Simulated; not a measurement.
**RbTe3Br (built on the sites of a database entry of RbIO3): a soft mode frozen in**

Wanted: the energy along a soft mode of RbTe3Br (built on the sites of a database entry of RbIO3) and the structure at the end.

Program: an electronic-structure code. Level of theory: DFT PBEsol, scalar-relativistic, plane waves, PAW. Results are calculated unless marked as measured.

The structure was built from a prototype and need not be the compound's stable phase.

### Step 1. Set-up

Symmetry: Pm-3m, No. 221, cubic system. The conventional cell has a = 5.661 Å, b = 5.661 Å, c = 5.661 Å, α = 90.00°, β = 90.00°, γ = 90.00°. Rb has 12 Te at 4.00 Å nearest. Nearest to Br lie 6 Te at 2.83 Å. Nearest to Te lie 2 Br at 2.83 Å and 4 Rb at 4.00 Å. Farther neighbours and most contacts between anions are not listed.

Coordinates:

```cif
data_structure
_symmetry_space_group_name_H-M 'Pm-3m'
_symmetry_Int_Tables_number 221
_cell_length_a 5.6606
_cell_length_b 5.6606
_cell_length_c 5.6606
_cell_angle_alpha 90.000
_cell_angle_beta 90.000
_cell_angle_gamma 90.000
_cell_volume 181.38
loop_
_atom_site_label
_atom_site_type_symbol
_atom_site_symmetry_multiplicity
_atom_site_Wyckoff_symbol
_atom_site_fract_x
_atom_site_fract_y
_atom_site_fract_z
_atom_site_occupancy
Rb1 Rb 1 a 0.00000 0.00000 0.00000 1
Br1 Br 1 b 0.50000 0.50000 0.50000 1
Te1 Te 3 c 0.50000 0.50000 0.00000 1
```

### Step 2. The dispersion

The cell comes from relaxations at this level that are not shown. Stability and thermal properties need the whole zone. Linear response on a 2×2×2 q mesh gives force constants as far as a supercell of that size would.

Contents of input.yaml:

```yaml
crystal:
  lattice:
    - [5.6606318166, 0.0, 0.0]
    - [0.0, 5.6606318166, 0.0]
    - [0.0, 0.0, 5.6606318166]
  atoms:
    - { symbol: Rb, position: [0.0, 0.0, 0.0] }
    - { symbol: Br, position: [0.5, 0.5, 0.5] }
    - { symbol: Te, position: [0.5, 0.5, 0.0] }
    - { symbol: Te, position: [0.0, 0.5, 0.5] }
    - { symbol: Te, position: [0.5, 0.0, 0.5] }
kpoints:
  mp_grid: { grid: [6, 6, 6] }
hamiltonian:
  xc: pbesol
scf:
  occupations: { method: methfessel_paxton, width: 0.2 }
output:
  eigenvalues: true
phonons:
  method: dfpt
  qmesh: [2, 2, 2]
  temperatures: { t_max: 1000, t_step: 50 }
  qpath:
    path:
      - [[0.0, 0.0, 0.0], [0.0, 0.5, 0.0], [0.5, 0.5, 0.0], [0.0, 0.0, 0.0], [0.5, 0.5, 0.5], [0.0, 0.5, 0.0]]
      - [[0.5, 0.5, 0.5], [0.5, 0.5, 0.0]]
    npoints: 10
```

Command:

```sh
> dft run input.yaml --threads 8 --pin off --max-ram 14336MiB --backend cpu --events-out ev --progress --plain --runs-dir out
```

Numbers of over 12 decimals in the logs are rounded to 6 here.

Log:

```text
Engine: dft, aarch64-unknown-linux-gnu
Pseudopotentials: kind: paw
Pseudopotential: Rb, paw, valence charge 9, recommended cutoff 420 eV (normal), Rb.paw
Pseudopotential: Br, paw, valence charge 7, recommended cutoff 420 eV (normal), Br.paw
Pseudopotential: Te, paw, valence charge 16, recommended cutoff 420 eV (normal), Te.paw
Functional definition: PBEsol
  exchange = pbesol_x
  correlation = pbesol_c
Crystal: 5 atoms, lattice volume = 181.382 Å³
Basis set: ecut = 420 eV, 3575 PW (Γ), exchange–correlation on 80×80×80 points (8 copies of the dense FFT grid, shifted against one another)
Bands: 39, of which v1, the nominal top of the filled ones, is band 32 counted from 1 (31 counted from 0)
Symmetry: 48 space group operations
k-points: 20 of 216
Non-local potential: Rb, projectors of the file, l = 0: 3, l = 1: 2, l = 2: 2
Non-local potential: Br, projectors of the file, l = 0: 2, l = 1: 2, l = 2: 2
Non-local potential: Te, projectors of the file, l = 0: 2, l = 1: 2, l = 2: 2, l = 3: 2
PAW form: soft (Blöchl's): semilocal exchange-correlation on the pseudo side does not see the compensation charge
PAW frozen core: Rb, regenerated for the run's functional, and the local potential with it (the file was generated under x = pbe(κ = 0.804, μ = 0.219515), c = pbe(β = 0.066725))
PAW frozen core: Br, regenerated for the run's functional, and the local potential with it (the file was generated under x = pbe(κ = 0.804, μ = 0.219515), c = pbe(β = 0.066725))
PAW frozen core: Te, regenerated for the run's functional, and the local potential with it (the file was generated under x = pbe(κ = 0.804, μ = 0.219515), c = pbe(β = 0.066725))
PAW one-centre angular grid: Rb, 110 points (default); XC on 64 Gauss nodes
PAW one-centre angular grid: Br, 110 points (default); XC on 64 Gauss nodes
PAW one-centre angular grid: Te, 590 points (default); XC on 64 Gauss nodes
Initial density: superposition of atomic densities (neutral atoms: chi_scale 0, normalization atom), corrected by the library's trained network
Initial wavefunctions: pseudopotential atomic-orbital guess
Functional: x = pbesol(κ = 0.804, μ = 0.123457), c = pbesol(β = 0.046)
SCF iter   1: F=—  HF=-26657.359437 eV  |F-HF|=—  |Δ(HF+E_count)|=         —  Δρ=4.15e-3  dr2=6.80e-2  ethr=1.77e-3  ⟨swp⟩=8.9  Hψ=3628  notcnv=0
preconditioner: auto → LDOS  [metal: Δε(μ)=0.054 eV  Ē_g=9.168 eV  σ=0.200 eV  W_gap=0.22  n_scr=32 (ndim 8)  ℏωp=15.1 eV  f_vac=0.030  D(μ)=6.57/eV (n_scr^D=56)  β→1.0]
SCF iter   2: F=—  HF=-26657.345357 eV  |F-HF|=—  |Δ(HF+E_count)|=   1.41e-2  S|Δr|=    0.00e0  Δρ=2.09e-3  dr2=1.30e-2  ethr=1.06e-4  ⟨swp⟩=2.0  Hψ=1151  notcnv=0
SCF iter   3: F=—  HF=-26657.344082 eV  |F-HF|=—  |Δ(HF+E_count)|=   1.27e-3  S|Δr|=    0.00e0  Δρ=1.20e-3  dr2=6.11e-3  ethr=2.03e-5  ⟨swp⟩=2.0  Hψ=915  notcnv=0
SCF iter   4: F=—  HF=-26657.342568 eV  |F-HF|=—  |Δ(HF+E_count)|=   1.51e-3  S|Δr|=    0.00e0  Δρ=4.91e-4  dr2=8.38e-4  ethr=9.55e-6  ⟨swp⟩=2.0  Hψ=1094  notcnv=0
SCF iter   5: F=—  HF=-26657.342354 eV  |F-HF|=—  |Δ(HF+E_count)|=   2.14e-4  S|Δr|=    0.00e0  Δρ=1.14e-4  dr2=3.29e-5  ethr=1.31e-6  ⟨swp⟩=2.4  Hψ=1236  notcnv=0
SCF iter   6: F=—  HF=-26657.342357 eV  |F-HF|=—  |Δ(HF+E_count)|=   3.57e-6  S|Δr|=    0.00e0  Δρ=2.92e-5  dr2=2.40e-6  ethr=5.14e-8  ⟨swp⟩=2.3  Hψ=1416  notcnv=0
SCF iter   7: F=—  HF=-26657.342356 eV  |F-HF|=—  |Δ(HF+E_count)|=   1.49e-6  S|Δr|=    0.00e0  Δρ=8.89e-6  dr2=1.32e-7  ethr=3.75e-9  ⟨swp⟩=3.0  Hψ=1552  notcnv=0
SCF iter   8: F=—  HF=-26657.342356 eV  |F-HF|=—  |Δ(HF+E_count)|=   2.19e-8  S|Δr|=    0.00e0  Δρ=2.62e-6  dr2=1.13e-8  ethr=2.07e-10  ⟨swp⟩=2.0  Hψ=1397  notcnv=0
SCF iter   9: F=—  HF=-26657.342356 eV  |F-HF|=—  |Δ(HF+E_count)|=   2.85e-9  S|Δr|=    0.00e0  Δρ=4.87e-7  dr2=2.21e-10  ethr=1.76e-11  ⟨swp⟩=2.0  Hψ=1400  notcnv=0
SCF iter  10: F=-26657.342356 eV  HF=-26657.342356 eV  |F-HF|=1.82e-11  |Δ(HF+E_count)|=  3.20e-10  S|Δr|=    0.00e0  Δρ=8.09e-8  dr2=6.30e-12  ethr=1.00e-12  ⟨swp⟩=11.6  Hψ=4935  notcnv=0
SCF 1 converged in 10 iterations: F = -26657.342356 eV  dr2 = 6.30e-12
  greatest PAW one-centre occupation: 0.999 electrons in one spin orbital (limit 2), on the Te atom at site 2 (counted from 0), in its partial waves of l = 2
Initial density: read from a saved state, or passed on in memory by an earlier SCF of this step, an earlier step, the calling program or the single point that the run made first
iter 1 solved again at ethr=5.65e-7 eV; its pass at ethr=3.10e-3 eV (dr2=3.61e-4 eV) is discarded
SCF iter   1: F=—  HF=-26657.342352 eV  |F-HF|=—  |Δ(HF+E_count)|=         —  Δρ=1.96e-6  dr2=3.02e-9  ethr=5.65e-7  ⟨swp⟩=3.5  Hψ=5630  notcnv=0
eigensolver tolerance schedule: the retry pair's looser diagonalisation over-reported the residual by 119763.79 of it (diagonalisation noise at an unbounded share of the residual, at the tolerance the schedule requests for it); recorded, not acted on — ethr = c·dr2/N_el stays at c = 1.0e-1
preconditioner: auto → LDOS  [metal: Δε(μ)=0.056 eV  Ē_g=9.144 eV  σ=0.200 eV  W_gap=0.24  n_scr=32 (ndim 8)  ℏωp=15.1 eV  f_vac=0.018  D(μ)=5.79/eV (n_scr^D=32)  β→1.0]
SCF iter   2: F=—  HF=-26657.342356 eV  |F-HF|=—  |Δ(HF+E_count)|=   4.14e-6  S|Δr|=    0.00e0  Δρ=2.62e-6  dr2=6.13e-9  ethr=4.71e-12  ⟨swp⟩=5.0  Hψ=2836  notcnv=0
SCF iter   3: F=—  HF=-26657.342356 eV  |F-HF|=—  |Δ(HF+E_count)|=   5.58e-9  S|Δr|=    0.00e0  Δρ=1.12e-6  dr2=9.12e-10  ethr=4.71e-12  ⟨swp⟩=2.0  Hψ=1424  notcnv=0
SCF iter   4: F=—  HF=-26657.342356 eV  |F-HF|=—  |Δ(HF+E_count)|=  4.95e-10  S|Δr|=    0.00e0  Δρ=6.77e-7  dr2=3.45e-10  ethr=1.43e-12  ⟨swp⟩=2.0  Hψ=1226  notcnv=0
SCF iter   5: F=—  HF=-26657.342356 eV  |F-HF|=—  |Δ(HF+E_count)|=  1.96e-10  S|Δr|=    0.00e0  Δρ=3.88e-7  dr2=1.20e-10  ethr=1.00e-12  ⟨swp⟩=2.0  Hψ=1114  notcnv=0
SCF iter   6: F=—  HF=-26657.342356 eV  |F-HF|=—  |Δ(HF+E_count)|=  4.37e-11  S|Δr|=    0.00e0  Δρ=3.03e-7  dr2=7.33e-11  ethr=1.00e-12  ⟨swp⟩=1.0  Hψ=780  notcnv=0
SCF iter   7: F=—  HF=-26657.342356 eV  |F-HF|=—  |Δ(HF+E_count)|=  1.82e-11  S|Δr|=    0.00e0  Δρ=2.09e-7  dr2=3.55e-11  ethr=1.00e-12  ⟨swp⟩=1.0  Hψ=780  notcnv=0
SCF iter   8: F=—  HF=-26657.342356 eV  |F-HF|=—  |Δ(HF+E_count)|=  1.82e-11  S|Δr|=    0.00e0  Δρ=1.68e-7  dr2=2.29e-11  ethr=1.00e-12  ⟨swp⟩=1.0  Hψ=780  notcnv=0
SCF iter   9: F=-26657.342356 eV  HF=-26657.342356 eV  |F-HF|=1.46e-11  |Δ(HF+E_count)|=  7.28e-12  S|Δr|=    0.00e0  Δρ=3.42e-8  dr2=1.05e-12  ethr=1.00e-12  ⟨swp⟩=2.3  Hψ=1931  notcnv=0
SCF 2 converged in 9 iterations: F = -26657.342356 eV  dr2 = 1.05e-12
  greatest PAW one-centre occupation: 0.999 electrons in one spin orbital (limit 2), on the Te atom at site 3 (counted from 0), in its partial waves of l = 2
phonons: the bands overlap, so this run is a metal and interpolates without the dipole-dipole term. If the crystal is really an insulator or semiconductor, its LO-TO splitting is missing
NSCF: frozen V_eff on 20 k-points
NSCF: frozen V_eff on 64 k-points
DFPT response loops at q = (0, 0, 0) (fractional): preconditioner auto → Kerker (q_TF=auto, 2.293 Å⁻¹) (partly filled bands, converged f_vac=0.018); β = 1.00, the filter's whole step (`scf.mixing.beta` (0.50) is not read by the response loops under this deck's `scf.mixing.preconditioner`; to damp them name `kerker` or `kerker_dos`, under which they read `scf.mixing.beta`, and type it under 1.00, their step now; both keys bind the ground state too); Broyden in place of MSR1
NSCF: frozen V_eff on 128 k-points
DFPT response loops at q = (0, 0, -0.5) (fractional): mixed as the last ones told, above
NSCF: frozen V_eff on 128 k-points
DFPT response loops at q = (0, -0.5, -0.5) (fractional): mixed as the last ones told, above
NSCF: frozen V_eff on 128 k-points
DFPT response loops at q = (-0.5, -0.5, -0.5) (fractional): mixed as the last ones told, above
SCF converged after 10 iterations
Stability not checked: this state was not tested for a lower state beside it, because cold or Methfessel-Paxton smearing, or corrected tetrahedra, fill the levels in a way that the test cannot read (fill_not_monotonic; see scf.lower_state_search)
Free energy (F): -26657.342356 eV
Harris-Foulkes:  -26657.342356 eV  (|F-HF|=1.82e-11)
Internal energy: -26657.350432 eV  (E = F + TS)
E sigma→0 (E₀):  -26657.344375 eV
Entropy (-TS):   0.008077 eV (1.615 meV/atom)
Fermi energy:    5.836789 eV
--- Per-component energies (eV) ---
  E_band       = -969.832308
  E_kinetic    = 866.105918
  E_local      = -5247.159857  (includes V_loc(G=0)·N_el)
  E_nonlocal   = -678.289335
  E_hartree    = 2914.553382
  E_xc         = -758.211906
  E_vxc        = -549.255826  (∫ρ·V_xc dr)
  E_paw        = -18526.281216  (= ΣΔE_a)
  E_vpaw       = -1190.339371  (= ΣTr[D̂ρ^β])
  E_aug_tail   = -0.000562  (compensation charges beyond the density's cutoff)
  E_ewald      = -5229.407244
  E_core_change = 1.340387  (= ΣΔE_core)
  E_smearing   = 0.008077  (= −TS)
  E_closure    = -0.000000  (closes the sum)
  Σ components = -26657.342356   (vs F -26657.342356, Δ=0.00e0)
--- Band table (eV; the first three rows and the last of 20) ---
  k-point 0: bands = [... 28 lower, 5.1672, 5.3765, 5.3765, 5.3765, 8.7941, 8.7941, 8.7941, 9.2343, ... 3 higher]
  k-point 1: bands = [... 28 lower, 5.0642, 5.2410, 5.2756, 5.2756, 7.7805, 8.7746, 8.7746, 9.6534, ... 3 higher]
  k-point 2: bands = [... 28 lower, 4.7918, 5.0044, 5.1909, 5.1909, 5.9004, 8.7642, 8.7642, 10.1429, ... 3 higher]
  k-point 19: bands = [... 28 lower, 3.3417, 4.3939, 4.9115, 4.9115, 6.6251, 6.6251, 6.6251, 9.2577, ... 3 higher]
--- Phonons (Γ-DFPT): 4 representative perturbations + reference (Σ response iterations 12) ---
  ASR residual: 8.562e-5 → 0.000e0 eV/Å²; symmetrization residual: 2.164e-5 eV/Å²
  ASR residual per site (eV/Å²): 5.70e-5 4.67e-5 8.56e-5 8.56e-5 8.56e-5
  Γ frequencies (cm⁻¹): -81.50 -81.50 -81.50 -28.06 -28.06 -28.06 0.00 0.00 0.00 55.03 55.03 55.03 140.97 140.97 140.97
--- Phonons (arbitrary-q DFPT): 4 irreducible q on the 2×2×2 mesh ---
  q = [0.0000, 0.0000, 0.0000] (star 1, of the zone-centre solve; hermiticity 8.23e-6, symmetrization 5.02e-11): -81.50 -81.50 -81.50 -28.06 -28.06 -28.06 -0.00 -0.00 -0.00 55.03 55.03 55.03 140.97 140.97 140.97
  q = [0.0000, 0.0000, -0.5000] (star 3, 9 solved perturbations in 504 linear systems a pass and spin channel, the states on 64 of 216 k-point pairs; hermiticity 1.18e-5, symmetrization 1.20e-11): -88.40 -77.53 -77.53 -74.28 -74.28 -64.15 -8.53 -8.53 50.72 50.72 53.19 90.33 97.23 133.51 133.51
  q = [0.0000, -0.5000, -0.5000] (star 3, 9 solved perturbations in 504 linear systems a pass and spin channel, the states on 64 of 216 k-point pairs; hermiticity 1.36e-5, symmetrization 2.54e-11): -105.79 -81.67 -81.67 -73.45 -73.45 -72.23 -32.04 48.02 48.03 48.03 72.96 72.96 104.94 105.15 126.76
  q = [-0.5000, -0.5000, -0.5000] (star 1, 4 solved perturbations in 184 linear systems a pass and spin channel, the states on 64 of 216 k-point pairs; hermiticity 2.14e-6, symmetrization 2.58e-11): -106.45 -106.45 -106.45 -31.06 -31.06 -31.06 28.98 28.98 28.98 51.20 51.20 51.20 111.77 111.77 116.94
  sum rule: each row above includes the acoustic sum rule's correction from the zone centre's row sums; it moved no ω² by more than (0.43 cm⁻¹)²
  mesh force constants: q→R imaginary residual 2.54e-18; ASR residual 8.562e-5 → 0.000e0 eV/Å²; symmetrization residual 2.665e-15 eV/Å²
  interpolated dispersion: 62 rows × 15 modes
  density of states and harmonic sums: on the 12×12×12 q-mesh, interpolated from the force constants of a 2×2×2 supercell (no non-analytic term)
  largest difference from the sums on the solved wave vectors: F 1.44e-1 eV, S 1.80e-4 and C_V 3.89e-5 eV/K
  zero-point energy: 0.037841 eV/cell   skipped modes (ω ≤ 0): 598, of them read as no rigid motion or as one in doubt: 595 (7.082e0 modes/cell left out, lowest -106.45 cm⁻¹)   left out of the sums: 4.72e-1 of the cell's modes: C_V's classical limit lies that fraction below 3 k_B per atom; for a crystal, a wire or a layer, F and S can be off by more, and a phonons.interpolated_qmesh denser along its periods is the remedy for the sampling
```

The job ended after 2.4 min (8 threads of Arm Neoverse V2, shared host; peak memory 1.7 GiB).

This step gave:

| Property | Result |
| --- | --- |
| volume per atom | 36.28 Å³ |
| gap on the k-mesh | 0 eV |
| sum-rule residual before enforcement | 8.56e-5 eV/Å² |
| lowest frequency on the path | -106.5 cm⁻¹ |
| point group | m-3m |
| highest frequency on the path or at a solved wavevector | 141 cm⁻¹ |
| highest optical mode at the zone centre (no LO-TO term) | 141.0 cm⁻¹ |
| lowest optical zone-centre mode | -81.5 cm⁻¹ |
| lowest mode on the q mesh (acoustic modes at Γ apart) | -106.5 cm⁻¹ |

Frequencies (cm⁻¹) solved at each irreducible wavevector; negative means imaginary. Frequencies by wavevector, by row:

| q in reciprocal lattice units | star | mode 1 | mode 2 | mode 3 | mode 4 | mode 13 | mode 14 | mode 15 |
| --- | --- | --- | --- | --- | --- | --- | --- | --- |
| 0 0 0 | 1 | -81.5 | -81.5 | -81.5 | -28.1 | 141 | 141 | 141 |
| 0 0 -0.5 | 3 | -88.4 | -77.5 | -77.5 | -74.3 | 97.2 | 133.5 | 133.5 |
| 0 -0.5 -0.5 | 3 | -105.8 | -81.7 | -81.7 | -73.5 | 104.9 | 105.2 | 126.8 |
| -0.5 -0.5 -0.5 | 1 | -106.5 | -106.5 | -106.5 | -31.1 | 111.8 | 111.8 | 116.9 |

Interpolated from a 2×2×2 q mesh. The phonon branches at the labelled points (cm⁻¹):

| point | branch 1 | branch 2 | branch 3 | branch 4 | branch 12 | branch 13 | branch 14 | branch 15 |
| --- | --- | --- | --- | --- | --- | --- | --- | --- |
| Γ | -82 | -82 | -82 | -28 | 55 | 141 | 141 | 141 |
| halfway | -84 | -82 | -82 | -51 | 56 | 128 | 137 | 137 |
| X | -88 | -78 | -78 | -74 | 90 | 97 | 134 | 134 |
| halfway | -98 | -80 | -79 | -77 | 82 | 101 | 124 | 130 |
| M | -106 | -82 | -82 | -73 | 73 | 105 | 105 | 127 |
| halfway | -91 | -82 | -80 | -68 | 58 | 125 | 126 | 134 |
| Γ | -82 | -82 | -82 | -28 | 55 | 141 | 141 | 141 |
| halfway | -94 | -87 | -87 | -65 | 53 | 124 | 124 | 124 |
| R | -106 | -106 | -106 | -31 | 51 | 112 | 112 | 117 |
| halfway | -100 | -96 | -89 | -67 | 72 | 105 | 122 | 123 |
| X | -88 | -78 | -78 | -74 | 90 | 97 | 134 | 134 |
| jump to R | -106 | -106 | -106 | -31 | 51 | 112 | 112 | 117 |
| halfway | -106 | -98 | -98 | -55 | 60 | 108 | 110 | 122 |
| M | -106 | -82 | -82 | -73 | 73 | 105 | 105 | 127 |

Symmetry leaves 4 wavevectors to solve. The lowest mode among them, the acoustic zeros apart, lies at q = (-0.5, -0.5, -0.5) and is imaginary, 106.5i cm⁻¹, so the energy falls along it.

### Step 3. The mode frozen in, largest atomic shift 0 Å

The mode followed lies at q = (-0.5, -0.5, -0.5) with frequency 106.5i cm⁻¹ and is 3-fold degenerate, the softest among the wavevectors solved. At small amplitude the distorted cell has space group no. 139 by a symmetry search on the positions. The undistorted cell that holds it gives the zero of energy on the same k mesh.

System of this step: RbTe3Br (built on the sites of a database entry of RbIO3). Symmetry: Pm-3m, No. 221, cubic system. Conventional cell: a = 5.661 Å, b = 5.661 Å, c = 5.661 Å, α = 90.00°, β = 90.00°, γ = 90.00°. Rb has 12 Te at 4.00 Å nearest. Nearest to Br lie 6 Te at 2.83 Å. Nearest to Te lie 2 Br at 2.83 Å and 4 Rb at 4.00 Å. Farther neighbours and most contacts between anions are not listed.

Contents of input.yaml:

```yaml
crystal:
  lattice:
    - [5.6606318166, 5.6606318166, 0.0]
    - [5.6606318166, 0.0, 5.6606318166]
    - [5.6606318166, 0.0, -5.6606318166]
  atoms:
    - { symbol: Rb, position: [0.0, 0.5, 0.5] }
    - { symbol: Rb, position: [0.0, 0.0, 0.0] }
    - { symbol: Br, position: [0.5, 0.25, 0.75] }
    - { symbol: Br, position: [0.5, 0.75, 0.25] }
    - { symbol: Te, position: [0.5, 0.0, 1.0] }
    - { symbol: Te, position: [0.5, 0.5, 0.5] }
    - { symbol: Te, position: [0.5, 0.0, 0.5] }
    - { symbol: Te, position: [0.5, 0.5, 0.0] }
    - { symbol: Te, position: [0.0, 0.0, 0.5] }
    - { symbol: Te, position: [0.0, 0.5, 0.0] }
kpoints:
  mp_grid: { grid: [6, 6, 6] }
hamiltonian:
  xc: pbesol
scf:
  occupations: { method: methfessel_paxton, width: 0.2 }
output:
  forces: true
  stress: true
  eigenvalues: true
```

Log:

```text
[...]
Crystal: 10 atoms, lattice volume = 362.764 Å³
Basis set: ecut = 420 eV, 7119 PW (Γ), exchange–correlation on 108×108×108 points (8 copies of the dense FFT grid, shifted against one another)
Bands: 77, of which v1, the nominal top of the filled ones, is band 64 counted from 1 (63 counted from 0)
Symmetry: 96 space group operations
[...]
k-points: 16 of 216
[...]
k-point 0: bands = [... 60 lower, 5.1712, 5.3712, 5.3712, 5.3712, 6.6180, 6.6180, 6.6181, 8.8753, ... 9 higher]
  k-point 1: bands = [... 60 lower, 5.2916, 5.3467, 5.3467, 5.4371, 6.4547, 6.4547, 6.5084, 8.5398, ... 9 higher]
  k-point 2: bands = [... 60 lower, 5.6263, 5.7957, 6.0590, 6.0590, 6.1575, 6.1575, 6.2357, 7.7706, ... 9 higher]
  k-point 15: bands = [... 60 lower, 4.8952, 4.9964, 5.0012, 5.1063, 5.6110, 6.0144, 6.3106, 7.8641, ... 9 higher]
[key lines of the parts left out:]
SCF converged after 7 iterations
Free energy (F): -53314.990852 eV
Fermi energy:    5.889168 eV
P = ⅓ Tr σ = -0.0494 GPa (-0.494 kbar)
```

Run time: 3.9 s. Hardware: 8 threads; peak memory 1.6 GiB; 28 s of CPU time.

This step gave:

- pressure: -0.04935 GPa
- energy from the undistorted cell: 0 meV/atom

The run ends at a pressure of -0.05 GPa.

(Part 1 of 2 ends here.)

[Logs are printed without paths, hosts, clocks, repeated set-up lines and the standing remarks that a program may print on its own settings, such as how far it seeks lower states.]

[Hosts, paths, dates, database ids (printed as entryN), source tags and the programs' standing remarks are cut or masked in the printed files.]
